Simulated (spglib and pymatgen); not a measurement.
A powder of NiPtF6 is trigonal.

Simulated powder pattern, Cu Kα1, λ = 1.54056 Å (kinematic, ideal powder, no thermal factors, no anomalous dispersion; the 18 strongest lines at most, above 1 %, up to 2θ = 90°):

```json
[
 {"2θ (°)": "19.53", "I/Imax (%)": "13"},
 {"2θ (°)": "21.91", "I/Imax (%)": "31"},
 {"2θ (°)": "24.69", "I/Imax (%)": "100"},
 {"2θ (°)": "33.71", "I/Imax (%)": "42"},
 {"2θ (°)": "36.63", "I/Imax (%)": "21"},
 {"2θ (°)": "39.25", "I/Imax (%)": "7.2"},
 {"2θ (°)": "41.85", "I/Imax (%)": "19"},
 {"2θ (°)": "43.09", "I/Imax (%)": "5.5"},
 {"2θ (°)": "44.68", "I/Imax (%)": "19"},
 {"2θ (°)": "50.63", "I/Imax (%)": "15"},
 {"2θ (°)": "55.09", "I/Imax (%)": "31"},
 {"2θ (°)": "58.33", "I/Imax (%)": "8.8"},
 {"2θ (°)": "59.10", "I/Imax (%)": "17"},
 {"2θ (°)": "64.10", "I/Imax (%)": "14"},
 {"2θ (°)": "65.96", "I/Imax (%)": "11"},
 {"2θ (°)": "82.53", "I/Imax (%)": "6.8"},
 {"2θ (°)": "83.20", "I/Imax (%)": "7.1"},
 {"2θ (°)": "87.61", "I/Imax (%)": "5.6"}
]
```

Problem. Index the lines and give the lattice centring and cell parameters.

Solution. Centring R, a = b = 4.902 Å, c = 13.625 Å, α = β = 90.00°, γ = 120.00°. Lines: 19.53° (0003), 21.91° (1 0 -1 1), 24.69° (0 1 -1 2), 33.71° (1 0 -1 4), 36.63° (1 1 -2 0), 39.25° (0 1 -1 5), 41.85° (1 1 -2 3)+(2 -1 -1 3), 43.09° (0 2 -2 1), 44.68° (2 0 -2 2), 50.63° (0 2 -2 4), 55.09° (1 1 -2 6)+(2 -1 -1 6), 58.33° (0 1 -1 8), 59.10° (1 2 -3 2)+(3 -2 -1 2), 64.10° (2 1 -3 4)+(3 -1 -2 4), 65.96° (3 0 -3 0), 82.53° (3 -2 -1 8)+(1 2 -3 8), 83.20° (4 -1 -3 2)+(3 1 -4 2), 87.61° (4 -3 -1 4)+(1 3 -4 4). The structure behind the pattern has space group R-3, hexagonal axes (No. 148); the lines alone need not fix it.

The structure is the DFT-relaxed one (GGA, GGA+U or r2SCAN) of Materials Project entry mp-558838. By spglib and pymatgen, symprec 0.01 Å.
